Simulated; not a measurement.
Consider the adsorption energy of O2 on slab B, per molecule. Reaction: cell B + O2 (gas) → cell A. The sign is products less reactants.

Cell A: a slab of SnO2 (rutile, P4₂/mnm) cut along (110), 55 atoms, rectangular cell of 9.71 × 6.83 Å (66.3 Å²), symmetry Pmm2, 10.9 Å thick under 17 Å of vacuum, in-plane vectors held at the crystal's; planes from bottom to top: O3 | Sn6O6 | O3 × 2 | Sn6O6 | O3 × 2 | Sn6O6 | O3 | O; added, foreign or displaced atoms, above the top plane: O bound to 1 O at 1.32 Å; partly filled levels (a metallic host or states in the gap) with PBE; against B it holds O2 more, on a cell with three atoms a plane; spin state with PBE: parallel moments, net moment 0.9 μB a cell, k-point mesh 3×3×1.
```yaml
crystal:
  lattice:
    - [9.71481, 0.00000, 0.00000]
    - [0.00000, 6.82659, 0.00000]
    - [0.00000, 0.00000, 27.69692]
  atoms:
    - { symbol: Sn, position: [0.16072, 0.25000, 0.33099] }
    - { symbol: Sn, position: [0.99402, 0.75000, 0.33998] }
    - { symbol: O, position: [0.16066, 0.56430, 0.33142] }
    - { symbol: O, position: [0.16066, 0.93570, 0.33142] }
    - { symbol: O, position: [0.99393, 0.25000, 0.28848] }
    - { symbol: O, position: [0.99500, 0.25000, 0.38477] }
    - { symbol: Sn, position: [0.16059, 0.75000, 0.46089] }
    - { symbol: Sn, position: [0.99334, 0.25000, 0.45904] }
    - { symbol: O, position: [0.16178, 0.05377, 0.46328] }
    - { symbol: O, position: [0.16178, 0.44623, 0.46328] }
    - { symbol: O, position: [0.99469, 0.75000, 0.41373] }
    - { symbol: O, position: [0.99452, 0.75000, 0.50930] }
    - { symbol: Sn, position: [0.14929, 0.25000, 0.58501] }
    - { symbol: Sn, position: [0.99391, 0.75000, 0.58249] }
    - { symbol: O, position: [0.16224, 0.56209, 0.59199] }
    - { symbol: O, position: [0.16224, 0.93791, 0.59199] }
    - { symbol: O, position: [0.98888, 0.25000, 0.53520] }
    - { symbol: O, position: [0.99512, 0.25000, 0.63243] }
    - { symbol: Sn, position: [0.49382, 0.25000, 0.33099] }
    - { symbol: Sn, position: [0.32727, 0.75000, 0.33981] }
    - { symbol: O, position: [0.49388, 0.56430, 0.33142] }
    - { symbol: O, position: [0.49388, 0.93570, 0.33142] }
    - { symbol: O, position: [0.32727, 0.25000, 0.28847] }
    - { symbol: O, position: [0.32727, 0.25000, 0.38503] }
    - { symbol: Sn, position: [0.49395, 0.75000, 0.46089] }
    - { symbol: Sn, position: [0.32727, 0.25000, 0.45949] }
    - { symbol: O, position: [0.49277, 0.05377, 0.46328] }
    - { symbol: O, position: [0.49277, 0.44623, 0.46328] }
    - { symbol: O, position: [0.32727, 0.75000, 0.41357] }
    - { symbol: O, position: [0.32727, 0.75000, 0.50872] }
    - { symbol: Sn, position: [0.50525, 0.25000, 0.58501] }
    - { symbol: Sn, position: [0.32727, 0.75000, 0.58126] }
    - { symbol: O, position: [0.49231, 0.56209, 0.59199] }
    - { symbol: O, position: [0.49231, 0.93791, 0.59199] }
    - { symbol: O, position: [0.32727, 0.25000, 0.54102] }
    - { symbol: Sn, position: [0.82727, 0.25000, 0.33096] }
    - { symbol: Sn, position: [0.66053, 0.75000, 0.33998] }
    - { symbol: O, position: [0.82727, 0.56431, 0.33164] }
    - { symbol: O, position: [0.82727, 0.93569, 0.33164] }
    - { symbol: O, position: [0.66062, 0.25000, 0.28848] }
    - { symbol: O, position: [0.65954, 0.25000, 0.38477] }
    - { symbol: Sn, position: [0.82727, 0.75000, 0.46113] }
    - { symbol: Sn, position: [0.66120, 0.25000, 0.45904] }
    - { symbol: O, position: [0.82727, 0.05191, 0.46062] }
    - { symbol: O, position: [0.82727, 0.44809, 0.46062] }
    - { symbol: O, position: [0.65985, 0.75000, 0.41373] }
    - { symbol: O, position: [0.66003, 0.75000, 0.50930] }
    - { symbol: Sn, position: [0.82727, 0.25000, 0.59018] }
    - { symbol: Sn, position: [0.66063, 0.75000, 0.58249] }
    - { symbol: O, position: [0.82728, 0.56393, 0.59169] }
    - { symbol: O, position: [0.82728, 0.93607, 0.59169] }
    - { symbol: O, position: [0.66567, 0.25000, 0.53519] }
    - { symbol: O, position: [0.65943, 0.25000, 0.63243] }
    - { symbol: O, position: [0.32727, 0.25000, 0.63606] }
    - { symbol: O, position: [0.32728, 0.25000, 0.68357] }
```

Cell B: a slab of SnO2 (rutile, P4₂/mnm) cut along (110), 53 atoms, rectangular cell of 9.71 × 6.83 Å (66.3 Å²), symmetry Pmm2, 9.6 Å thick under 16 Å of vacuum, in-plane vectors held at the crystal's; planes from bottom to top: O3 | Sn6O6 | O3 × 2 | Sn6O6 | O3 × 2 | Sn6O6 | O2, its two faces unlike (dipole correction applied); O missing from the crystal's sites; partly filled levels (a metallic host or states in the gap) with PBE; spin state with PBE: run without spin, k-point mesh 3×3×1.
```xyz
53
Lattice="9.7148 0.0000 0.0000 0.0000 6.8266 0.0000 0.0000 0.0000 25.4757" Properties=species:S:1:pos:R:3 pbc="T T T"
Sn     1.6181     1.7066     9.0948
Sn    -0.0001     5.1199     9.4011
O      1.6191     3.8508     9.1524
O      1.6191     6.3891     9.1524
O     -0.0043     1.7066     7.9259
O      0.0149     1.7066    10.5972
Sn     1.6163     5.1199    12.7508
Sn    -0.0106     1.7066    12.6471
O      1.6311     0.3731    12.8092
O      1.6311     3.0401    12.8092
O      0.0056     5.1199    11.4462
O      0.0141     5.1199    14.1131
Sn     1.4659     1.7066    16.0709
Sn     0.0055     5.1199    16.1616
O      1.6719     3.8065    16.4335
O      1.6719     6.4334    16.4335
O     -0.0869     1.7066    14.7668
O      0.0517     1.7066    17.4822
Sn     4.8584     1.7066     9.0948
Sn     3.2383     5.1199     9.3897
O      4.8574     3.8508     9.1524
O      4.8574     6.3891     9.1524
O      3.2383     1.7066     7.9222
O      3.2383     1.7066    10.5942
Sn     4.8602     5.1199    12.7508
Sn     3.2383     1.7066    12.6354
O      4.8455     0.3731    12.8092
O      4.8455     3.0401    12.8092
O      3.2383     5.1199    11.4370
O      3.2383     5.1199    14.0773
Sn     5.0106     1.7066    16.0709
Sn     3.2383     5.1199    16.0902
O      4.8047     3.8065    16.4335
O      4.8047     6.4334    16.4335
O      3.2383     1.7066    14.9762
Sn     8.0957     1.7066     9.1073
Sn     6.4767     5.1199     9.4011
O      8.0957     3.8508     9.1593
O      8.0957     6.3891     9.1593
O      6.4808     1.7066     7.9259
O      6.4616     1.7066    10.5972
Sn     8.0957     5.1199    12.7746
Sn     6.4872     1.7066    12.6471
O      8.0957     0.3548    12.7063
O      8.0957     3.0585    12.7063
O      6.4709     5.1199    11.4462
O      6.4625     5.1199    14.1131
Sn     8.0957     1.7066    16.3464
Sn     6.4710     5.1199    16.1616
O      8.0957     3.8370    16.3955
O      8.0957     6.4029    16.3955
O      6.5634     1.7066    14.7668
O      6.4249     1.7066    17.4822
```

Reference: an isolated O2 molecule (triplet) in a box of 11 × 11 × 13 Å.

All numbers come from an electronic-structure code, plane waves with PAW, the program's default PAW set, cutoff 420 eV, 500 eV for r2SCAN. The structures are at rest with PBE, within the held lattices; other levels are single points on them. HSE06 runs on coarser k-point meshes, mended by the PBE difference between the two meshes. Some cells are metallic or hold partly filled levels, where a hybrid on a coarse mesh is less sure. Neutral cells; Fermi-Dirac smearing of at most 0.05 eV in the solids, energies taken to zero width. The lattices are those relaxed with PBE, so at other levels the solids can be strained, which adds to the spread. Larger cells are relaxed from a start prepared with the learned potential CHGNet, on a coarser mesh till forces fall under 0.03 eV/Å, which some starts already meet. A dispersion term (D3(BJ), or D4 for r2SCAN) was computed beside these levels and is taken off wherever the name lacks it. Static lattices, no vibrational contributions. Cells are local rest points, mostly with their start's symmetry. Spin-orbit coupling is left out. No search over spin orders was made beyond those shown. Values are for these cell sizes. The state moves with the level: B is free of partly filled levels with HSE06 but metallic or partly filled with PBE; A has a net moment of 0.7 μB with HSE06 and 0.9 μB with PBE.

Task: Predict the value from PBE.

Result: -0.70 eV, for cell B + O2 (gas) → cell A.

Task: What do the other levels give, and how wide is the spread?

Result: 
| Method | value (eV) | less PBE |
|---|---|---|
| r2SCAN | -1.22 | -0.52 |
| HSE06 | -1.12 | -0.42 |

The levels span 0.52 eV, from r2SCAN (-1.22) to PBE (-0.70).
